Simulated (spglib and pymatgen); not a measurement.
Ho$_{5}$Si$_{3}$C: one structure

```cif
data_C2Ho10Si6
_chemical_formula_sum 'Ho10 Si6 C2'
_space_group_name_H-M_alt 'P63/mcm'
_space_group_IT_number 193
_space_group_name_Hall '-P 6c 2'
_cell_length_a 8.43746
_cell_length_b 8.43746
_cell_length_c 6.33307
_cell_angle_alpha 90.000
_cell_angle_beta 90.000
_cell_angle_gamma 120.000
loop_
_atom_site_label
_atom_site_type_symbol
_atom_site_symmetry_multiplicity
_atom_site_Wyckoff_symbol
_atom_site_fract_x
_atom_site_fract_y
_atom_site_fract_z
_atom_site_occupancy
Ho1 Ho 4 d 0.33333 0.66667 0.00000 1
Ho2 Ho 6 g 0.22400 0.22400 0.25000 1
Si1 Si 6 g 0.59296 0.59296 0.25000 1
C1 C 2 b 0.00000 0.00000 0.00000 1
```

List the strongest reflections for neutron radiation (λ = 1.5401 Å).

Simulated powder pattern, neutron, λ = 1.5401 Å (kinematic, ideal powder, no thermal factors, coherent scattering alone; the 30 strongest lines at most, above 1 %, up to 2θ = 90°):

```csv
2θ (°),d (Å),I/Imax (%),hkl
12.10,7.307,15,(1 0 -1 0)
21.03,4.219,19,(1 1 -2 0)
30.74,2.905,10,(1 0 -1 2)
32.38,2.762,17,(2 1 -3 0)
35.40,2.533,100,(1 1 -2 2)
35.42,2.532,99,(2 1 -3 1)
36.86,2.436,35,(3 0 -3 0)
43.43,2.081,12,(2 1 -3 2)
45.26,2.001,13,(2 2 -4 1)
47.01,1.931,15,(3 0 -3 2)
52.03,1.756,45,(2 2 -4 2)
54.66,1.677,46,(2 1 -3 3)
57.75,1.595,46,(4 1 -5 0)
58.20,1.583,23,(0004)
58.24,1.582,16,(4 0 -4 2)
63.60,1.461,16,(5 0 -5 0)
65.46,1.424,8.7,(4 1 -5 2)
68.20,1.374,9.8,(2 1 -3 4)
68.24,1.373,24,(3 3 -6 1)
70.91,1.327,25,(3 0 -3 4)
70.95,1.327,33,(5 0 -5 2)
73.62,1.285,39,(3 3 -6 2)
80.12,1.196,8.1,(4 0 -4 4)
81.45,1.180,8.6,(4 3 -7 1)
82.29,1.170,19,(3 3 -6 3)
82.31,1.170,12,(5 2 -7 0)
83.96,1.151,26,(2 1 -3 5)
85.29,1.137,18,(6 0 -6 2)
86.53,1.123,54,(4 1 -5 4)
89.11,1.098,26,(5 2 -7 2)
```

Coordinates from mp-1106179 of the Materials Project (computed, not measured). By spglib and pymatgen, symprec 0.01 Å.
